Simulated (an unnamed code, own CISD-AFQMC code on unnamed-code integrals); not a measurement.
H3AlN, SMILES `[NH2][AlH-]` (lower singlet) (charge -1, multiplicity 1). This singlet lies 1.12 eV below the relaxed triplet at the level frozen-core CCSD(T)/aug-cc-pVTZ // B3LYP-D3(BJ)/def2-TZVPD (unnamed code).

Cartesian coordinates (Å):
```xyz
5

N     -0.6320    -0.0913    -0.0163
Al     1.0545    -0.7467     0.4106
H     -1.4862    -0.6108     0.1298
H     -0.8463     0.8125    -0.4202
H      1.9100     0.6363    -0.1039
```
Charge -1, spin multiplicity 1.

Frozen-core energies in aug-cc-pVDZ from the unnamed code at a geometry from B3LYP-D3(BJ)/def2-TZVPD; the HF reference has <S^2> = 0.00 (restricted, and unstable towards unrestricted orbitals) and the T1 diagnostic is 0.017.

```tsv
level	energy (Ha)
HF	-298.11430
MP2	-298.38419
CCSD	-298.41174
CCSD(T)	-298.42181
```

Estimate the energies of CCSDT, phaseless AFQMC, CISD trial (own CISD-AFQMC code on the unnamed code integrals; ±0.30 mHa) and CCSDT(Q), and give each level's difference from CCSDT(Q).


```tsv
level	energy (Ha)	difference from CCSDT(Q) (mHa)
MP2	-298.38419	39.21
CCSD	-298.41174	11.66
CCSD(T)	-298.42181	1.59
CCSDT	-298.42262	0.78
phaseless AFQMC, CISD trial (own CISD-AFQMC code on the unnamed code integrals; ±0.30 mHa)	-298.42279	0.61
CCSDT(Q)	-298.42340	0.00
```
